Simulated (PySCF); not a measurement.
Gas-phase reaction: 3 GeF4 + N2 = 3 GeF2 + 2 NF3

Method: PySCF energies plus ideal-gas RRHO corrections (1 bar). † marks an energy on the PBE0/def2-TZVP geometry and frequencies; other levels use their own. MP2 freezes the core. All species are closed-shell singlets. Ge: all electrons, no relativistic terms. MP2 isn't extrapolated to the basis-set limit; its ΔH°(298 K) is 1937.3 kJ in def2-SVP and 1933.0 kJ in def2-TZVPP. The harmonic model lacks anharmonicity and excited electronic states, which grow with temperature; levels with a mode under 35 cm⁻¹ are left out.

ΔH° and ΔS° at 298 K: BLYP/def2-TZVP† 1470 kJ, 232 J/K; HF/def2-TZVP† 1975 kJ, 232 J/K; MP2/def2-TZVPP† 1933 kJ, 232 J/K; PBE0/def2-QZVP† 1643 kJ, 232 J/K; PBE0/def2-TZVP 1634 kJ, 232 J/K; LDA/def2-TZVP† 1491 kJ, 232 J/K.

With the heat capacities included, give log10 K (1 bar) at 500, 600, 1400, 2000, 2500 K from BLYP/def2-TZVP†, HF/def2-TZVP†, MP2/def2-TZVPP†, PBE0/def2-QZVP†, PBE0/def2-TZVP, LDA/def2-TZVP†.


```json
[
 {"T (K)": "500", "BLYP/def2-TZVP†": "-141.6", "HF/def2-TZVP†": "-194.4", "MP2/def2-TZVPP†": "-190.0", "PBE0/def2-QZVP†": "-159.7", "PBE0/def2-TZVP": "-158.8", "LDA/def2-TZVP†": "-143.8"},
 {"T (K)": "600", "BLYP/def2-TZVP†": "-116.1", "HF/def2-TZVP†": "-160.1", "MP2/def2-TZVPP†": "-156.4", "PBE0/def2-QZVP†": "-131.2", "PBE0/def2-TZVP": "-130.4", "LDA/def2-TZVP†": "-117.9"},
 {"T (K)": "1400", "BLYP/def2-TZVP†": "-43.6", "HF/def2-TZVP†": "-62.5", "MP2/def2-TZVPP†": "-60.9", "PBE0/def2-QZVP†": "-50.1", "PBE0/def2-TZVP": "-49.8", "LDA/def2-TZVP†": "-44.4"},
 {"T (K)": "2000", "BLYP/def2-TZVP†": "-27.5", "HF/def2-TZVP†": "-40.7", "MP2/def2-TZVPP†": "-39.6", "PBE0/def2-QZVP†": "-32.0", "PBE0/def2-TZVP": "-31.8", "LDA/def2-TZVP†": "-28.0"},
 {"T (K)": "2500", "BLYP/def2-TZVP†": "-20.0", "HF/def2-TZVP†": "-30.6", "MP2/def2-TZVPP†": "-29.7", "PBE0/def2-QZVP†": "-23.6", "PBE0/def2-TZVP": "-23.5", "LDA/def2-TZVP†": "-20.5"}
]
```
